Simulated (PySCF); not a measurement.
Gas-phase reaction: 5 AlH2Cl + C2H3 (vinyl) + CH2Cl + C2Cl4 → 5 Al(CH3)Cl2

Energies from PySCF, thermal terms from the rigid-rotor harmonic-oscillator model, ideal gas at 1 bar. † marks an energy on the PBE0/def2-TZVP geometry and frequencies. Open shells (unrestricted): C2H3 (vinyl) (multiplicity 2), CH2Cl (multiplicity 2); the rest are closed-shell singlets. B3LYP is the form with VWN-RPA correlation. Methyl groups turn as free rotors in Al(CH3)Cl2. AlH2Cl, CH2Cl, Al(CH3)Cl2: computed as isolated molecules; such fragments, hydroxides, amides, oligomers or adducts are transient or little studied in the gas. The harmonic model lacks anharmonicity and excited electronic states, which grow with temperature; levels with a mode under 35 cm⁻¹ are left out. Soft modes under 120 cm⁻¹ make the harmonic entropy rough for C2Cl4.

ΔH° and ΔS° at 298 K: B3LYP/def2-TZVP† -1866 kJ, -416 J/K; BLYP/def2-TZVP† -1797 kJ, -416 J/K; r2SCAN/def2-TZVP† -1938 kJ, -416 J/K; LDA/def2-TZVP† -1972 kJ, -416 J/K.

With the heat capacities included, give log10 K (1 bar) at 600, 1000, 1200, 1400, 1600 K from B3LYP/def2-TZVP†, BLYP/def2-TZVP†, r2SCAN/def2-TZVP†, LDA/def2-TZVP†.


```
T (K)  B3LYP/def2-TZVP†  BLYP/def2-TZVP†  r2SCAN/def2-TZVP†  LDA/def2-TZVP†
-----  ----------------  ---------------  -----------------  --------------
600               140.5            134.6              146.8           149.8
1000               75.3             71.7               79.1            80.8
1200               58.9             56.0               62.1            63.6
1400               47.3             44.7               50.0            51.2
1600               38.5             36.3               40.9            42.0
```
